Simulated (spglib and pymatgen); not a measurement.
Space group Pnnm (No. 58); a = 9.784 Å, b = 9.909 Å, c = 7.558 Å, α = β = γ = 90.00°

```
atom  site  symmetry       x       y       z
----  ----  --------  ------  ------  ------
Rb      4g       ..m  0.2318  0.2590  0.0000
Rb      4f       ..2  0.5000  0.0000  0.2451
Na      8h         1  0.4820  0.3535  0.2474
Na      4g       ..m  0.7657  0.0810  0.0000
In      4g       ..m  0.2244  0.1279  0.5000
O       4g       ..m  0.0822  0.7255  0.0000
O       8h         1  0.1932  0.0183  0.2657
O       4g       ..m  0.5644  0.2252  0.0000
```

### Question
With the formal charges Rb +1, Na +1, In +3, O -2, give the electrostatic site potentials and the Ewald energy per formula unit.

### Answer
Ewald energy -150.45 eV per Rb2Na3InO4 (-14516 kJ/mol). Potentials: Rb (4g) -7.78 V, Rb (4f) -8.73 V, Na (8h) -11.76 V, Na (4g) -12.55 V, In (4g) -29.33 V, O (4g at 0.082, 0.726, 0.000) 19.95 V, O (8h) 20.24 V, O (4g at 0.564, 0.225, 0.000) 19.73 V (zero of potential: the cell average). This is the point-charge term alone, without repulsion, polarisation or covalency.

Structure: Materials Project mp-504851, relaxed with DFT. Analysis: spglib and pymatgen, 0.01 Å.
